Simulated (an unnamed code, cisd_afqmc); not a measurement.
System: AlF, charge 0, singlet. AlF (SMILES [F][Al]).
B3LYP-D3(BJ)/def2-TZVP minimum from the unnamed code:
```
Al
F 1 1.6716
```
Charge 0, spin multiplicity 1.

Total energies in cc-pV(D+d)Z, 10 correlated electrons, 6 frozen orbitals. Open shells are spin-unrestricted; no spin-orbit coupling. Cores are frozen in correlated methods. No relativity. The Monte Carlo rows (phaseless AFQMC, CISD trial, step 0.005/hartree) carry one-sigma bars that omit the constraint's bias. Outlying blocks are dropped, and bars are widened where a walk drifts. Over all cases where full CI ran beside it in this data, AFQMC minus full CI had a median of +0.1 mEh and passed +0.4 mEh in a tenth of the cases.

| method | program | energy (Eh) | minus CCSDTQ (mEh) |
|---|---|---|---|
| HF | unnamed code | -341.42824 | 254.21 |
| MP2 | unnamed code | -341.66421 | 18.24 |
| CCSD | unnamed code | -341.67734 | 5.12 |
| CCSD(T) | unnamed code | -341.68162 | 0.84 |
| CCSDT(Q) | unnamed code | -341.68251 | -0.06 |
| CCSDTQ | unnamed code | -341.68245 | 0.00 |
| AFQMC/CISD | cisd_afqmc | -341.6827 ± 0.0003 | -0.3 ± 0.3 |

Rough core times of the unnamed code's runs on a shared machine: CCSD(T) under 20 s, CCSDT(Q) under 20 s, CCSDTQ 80 s.
